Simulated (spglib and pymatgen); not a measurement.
Mn₂H₂SO₆: monoclinic, a = 11.0366 Å, b = 7.2813 Å, c = 5.8026 Å, α = 90.00°, β = 114.15°, γ = 90.00°.

Q: Give the spacings of the planes (112) and (2 2 -1) and the angle between them.

A: d(112) = 2.224 Å, d(2 2 -1) = 2.888 Å, angle between normals 86.6°; both lie in the zone [-1 1 0].

Q: Compute d for (1 1 -2) and (1 -1 2) and their interplanar angle.

A: d(1 1 -2) = 2.666 Å, d(1 -1 2) = 2.224 Å, angle between normals 154.1°; both lie in the zone [0 -2 -1].

Q: Compute d for (2 -1 2) and (-1 2 -1) and their interplanar angle.

A: d(2 -1 2) = 1.952 Å, d(-1 2 -1) = 2.708 Å, angle between normals 147.5°; both lie in the zone [-1 0 1].

Coordinates from mp-24250 of the Materials Project (computed, not measured). (spglib and pymatgen; tolerance 0.01 Å.)
